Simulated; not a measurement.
All values below come from an electronic-structure code with frozen-core CCSD(T)/def2-TZVPP // BP86-D3(BJ)/def2-SVP.

Input for the program:
```yaml
crystal:
  periodic: [false, false, false]
  atoms:
    - { symbol: Nb, position_ang: [-0.379088, 0.012899, -0.509965] }
    - { symbol: O, position_ang: [0.280923, 0.207776, 1.331594] }
    - { symbol: H, position_ang: [0.591265, -0.619667, 1.744444] }
    - { symbol: O, position_ang: [0.737302, 0.322867, -2.043257] }
    - { symbol: H, position_ang: [0.891146, 1.243643, -2.328519] }
    - { symbol: O, position_ang: [-0.646779, 1.915087, -0.256211] }
    - { symbol: H, position_ang: [-0.424256, 2.382527, 0.570099] }
    - { symbol: O, position_ang: [-2.241111, -0.260773, -0.894809] }
    - { symbol: H, position_ang: [-2.836496, 0.512702, -0.900256] }
    - { symbol: O, position_ang: [0.034817, -1.837578, -0.389323] }
    - { symbol: H, position_ang: [0.368385, -2.655301, 0.011799] }
basis:
  gaussian: { orbitals: def2-TZVPP }
correlation:
  method: ccsd_t
```

Output:

```
Functional definition: HF
1804 factors; integrals over basis functions are off by at most 1.0e-3 eV
mean field evaluation 1: about -11796.7316 eV, gradient 8.7e1 eV
mean field evaluation 2: about -11796.9985 eV, gradient 8.7e1 eV
mean field evaluation 4: about -11809.2768 eV, gradient 7.2e0 eV
mean field evaluation 8: about -11809.4446 eV, gradient 7.2e-1 eV
mean field evaluation 16: about -11796.7303 eV, gradient 8.7e1 eV
mean field -11809.44604329 eV, -433.9891373608 hartree, gradient 2.4e-6 eV, S^2 0.000000; 0 other end points of the search recorded, 0 dependent functions left out
5 core orbitals not correlated
reference -11809.44604329 eV, -433.9891373608 hartree; 24, 24 occupied and 252, 252 virtual orbitals, 1804 factors
second order -46.11694070 eV of doubles, -0.00000000 eV of singles
cycle   1  -43.82917808 eV  change     2.3e0 eV  update   2.4e-1
cycle   2  -45.19880122 eV  change    -1.4e0 eV  update   1.3e-1
cycle   3  -45.56553388 eV  change   -3.7e-1 eV  update   4.4e-2
cycle   4  -45.56060431 eV  change    4.9e-3 eV  update   1.7e-2
cycle   5  -45.53885240 eV  change    2.2e-2 eV  update   6.2e-3
cycle   6  -45.53842253 eV  change    4.3e-4 eV  update   2.6e-3
cycle   7  -45.54020097 eV  change   -1.8e-3 eV  update   1.3e-3
cycle   8  -45.53937053 eV  change    8.3e-4 eV  update   5.0e-4
cycle   9  -45.53940575 eV  change   -3.5e-5 eV  update   2.0e-4
cycle  10  -45.53978714 eV  change   -3.8e-4 eV  update   9.3e-5
cycle  11  -45.53957025 eV  change    2.2e-4 eV  update   4.5e-5
cycle  12  -45.53952263 eV  change    4.8e-5 eV  update   2.1e-5
perturbative correction -2.09645525 eV, -0.0770433096 hartree
Total energy: -11857.08202117 eV, -435.7397272593 hartree
```

Cost: roughly 50 core-minutes.
